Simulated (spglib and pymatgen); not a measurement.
Space group P4₂/mbc (No. 135); a = b = 6.7971 Å, c = 7.5313 Å, α = β = γ = 90.00°

| atom | site | symmetry | x | y | z |
|---|---|---|---|---|---|
| Tb | 8g | ..2 | 0.1906 | 0.3094 | 0.2500 |
| B | 8h | m.. | 0.1511 | 0.0344 | 0.0000 |
| B | 8h | m.. | 0.4025 | 0.0951 | 0.0000 |
| C | 8h | m.. | 0.1774 | 0.0408 | 0.5000 |

### Question
List the strongest reflections for Mo Kα radiation (λ = 0.71073 Å).

### Answer
Simulated powder pattern, Mo Kα, λ = 0.71073 Å (kinematic, ideal powder, no thermal factors, no anomalous dispersion; the 30 strongest lines at most, above 1 %, up to 2θ = 45°):

| 2θ (°) | I/Imax (%) | hkl |
|---|---|---|
| 10.83 | 56 | (002) |
| 12.00 | 65 | (200) |
| 13.43 | 73 | (210) |
| 16.19 | 79 | (202) |
| 17.01 | 14 | (220) |
| 17.28 | 100 | (212) |
| 19.03 | 8.2 | (310) |
| 20.21 | 25 | (222) |
| 21.76 | 20 | (004) |
| 21.95 | 14 | (312) |
| 24.34 | 7.1 | (322) |
| 24.90 | 40 | (410) |
| 24.92 | 20 | (204) |
| 25.63 | 15 | (330) |
| 25.65 | 27 | (214) |
| 27.22 | 48 | (412) |
| 27.75 | 7.6 | (224) |
| 27.90 | 16 | (332) |
| 32.27 | 8.7 | (432) |
| 33.30 | 32 | (414) |
| 33.87 | 12 | (334) |
| 35.13 | 8.3 | (206)+(513) |
| 35.50 | 9.8 | (530) |
| 35.67 | 12 | (216) |
| 37.09 | 5.9 | (610) |
| 37.22 | 18 | (532) |
| 38.75 | 12 | (612) |
| 41.69 | 12 | (416) |
| 42.02 | 11 | (534) |
| 43.41 | 6.9 | (614) |

Structure: Materials Project mp-15707, relaxed with DFT. Analysis: spglib and pymatgen, 0.01 Å.
